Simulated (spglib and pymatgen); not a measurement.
Simulated powder pattern, Cu Kα, λ = 1.54184 Å (kinematic, ideal powder, no thermal factors, no anomalous dispersion; the 14 strongest lines at most, above 1 %, up to 2θ = 90°):

```
2θ (°)  I/Imax (%)
------  ----------
10.14           78
20.92           34
21.74           18
24.76          100
26.82           18
31.70           13
34.44           29
36.16           30
40.33           11
41.85           20
44.32           15
48.17           12
56.11           15
58.48           15
```

Question: Pick the candidate that matches the pattern.
(A) KNaSO4, P-3m1 (No. 164), a = b = 5.6838 Å, c = 7.2596 Å, α = β = 90.00°, γ = 120.00°
(B) TlV(SO4)2, P321 (No. 150), a = b = 5.1649 Å, c = 8.4238 Å, α = β = 90.00°, γ = 120.00°
(C) KTl(SO4)2, R32, hexagonal axes (No. 155), a = b = 4.9686 Å, c = 26.1749 Å, α = β = 90.00°, γ = 120.00°
(D) K3VSO3, P2₁/m (No. 11), a = 6.7066 Å, b = 5.9938 Å, c = 8.8638 Å, α = γ = 90.00°, β = 102.64°

Answer: C, KTl(SO4)2, R32, hexagonal axes (No. 155), a = b = 4.9686 Å, c = 26.1749 Å, α = β = 90.00°, γ = 120.00°

Other candidates: TlV(SO4)2, DFT-relaxed, Materials Project mp-1208013; KNaSO4, DFT-relaxed, Materials Project mp-555552; K3VSO3, DFT-relaxed, Materials Project mp-561048.

Coordinates from mp-1211257 of the Materials Project (computed, not measured). By spglib and pymatgen, symprec 0.01 Å.
